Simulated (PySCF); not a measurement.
Gas-phase reaction: HBO₂ + 6 HCl ⇌ BH₃ + 2 H₂O + 3 Cl₂

Computed with PySCF and rigid-rotor harmonic-oscillator thermochemistry at 1 bar. 'Table' is the NASA 1993 thermochemical table (part measured, part estimated). † marks an energy on the PBE0/def2-TZVP geometry and frequencies. MP2 freezes the core. All species are closed-shell singlets. MP2 isn't extrapolated to the basis-set limit; its ΔH°(298 K) is 884.6 kJ in def2-SVP and 776.3 kJ in def2-TZVPP. The harmonic model lacks anharmonicity and excited electronic states, which grow with temperature; levels with a mode under 35 cm⁻¹ are left out. The table's entry may be an old estimate for HBO₂, BH₃ (not checked at source).

| level | ΔH°(298 K), kJ | minus table | ΔG°(2000 K), kJ |
|---|---|---|---|
| table | 737.5 | - | 1003.4 |
| BLYP/def2-TZVP† | 704.5 | -33.0 | 981.4 |
| MP2/def2-TZVPP† | 776.3 | 38.8 | 1053.2 |
| PBE/def2-TZVP† | 695.1 | -42.4 | 972.0 |
| PBE0/def2-QZVP† | 706.9 | -30.6 | 983.9 |
| ωB97X-V/def2-TZVP† | 715.6 | -21.9 | 992.6 |
